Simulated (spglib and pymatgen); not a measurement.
This cell was written in a non-standard basis with a shifted origin.

```xyz
28
Lattice="0.0000 0.0000 9.3675 6.4516 -3.7722 0.0000 12.9031 0.0000 0.0000" Properties=species:S:1:pos:R:3 pbc="T T T"
Al     9.8500    -3.6874     4.4643
Al     7.1344    -3.6874     4.4643
Al    12.7847    -2.8318     7.5071
Al     8.4922    -2.8445     1.6522
Al    14.9437    -1.5884     2.5927
Al    17.1028    -2.8318     7.5071
Al    13.5859    -0.7455     9.1480
Al     8.4922    -1.3058     4.4643
Al     6.3331    -1.6011     6.1052
Al     8.4922    -2.8445     7.2764
Al     3.3984    -0.7455     9.1480
Al    14.9437    -3.1271     9.1480
Al    10.6513    -1.6011     6.1052
Al    12.7847    -2.8318     1.4214
Al    14.9437    -1.5884     6.3359
Al     6.3331    -1.6011     2.8234
Al    10.6513    -1.6011     2.8234
Al    17.1028    -2.8318     1.4214
Rh     8.4922    -0.3304     2.1224
Rh     8.4922    -0.3304     6.8062
Rh     4.2677    -0.3304     6.8062
Rh    12.7167    -0.3304     2.1224
Rh    12.7167    -0.3304     6.8062
Rh     4.2677    -0.3304     2.1224
Tm    10.5691    -1.5866     9.1480
Tm    12.8669    -2.8463     4.4643
Tm     6.4153    -1.5866     9.1480
Tm    17.0206    -2.8463     4.4643
```

Q: What is the symmetry of this crystal? Give space group, standard cell and sites.

A: Orthorhombic, point group mmm, Pearson symbol oS56; the primitive cell holds 28 atoms. Sites, in one of the equivalent choices of origin:

Space group Cmcm (No. 63); a = 12.903 Å, b = 7.544 Å, c = 9.368 Å, α = 90.00°, β = 90.00°, γ = 90.00°

```tsv
atom	site	symmetry	x	y	z
Tm	8g	..m	0.3390	0.3335	0.2500
Al	4c	m2m	0.0000	0.1293	0.2500
Al	16h	1	0.1673	0.1684	0.0748
Al	8f	m..	0.0000	0.6667	0.0502
Al	8g	..m	0.1052	0.4450	0.2500
Rh	8e	2..	0.3274	0.0000	0.0000
Rh	4a	2/m..	0.0000	0.0000	0.0000
```

Coordinates from mp-1208005 of the Materials Project (computed, not measured). Analysis: spglib and pymatgen, 0.01 Å.
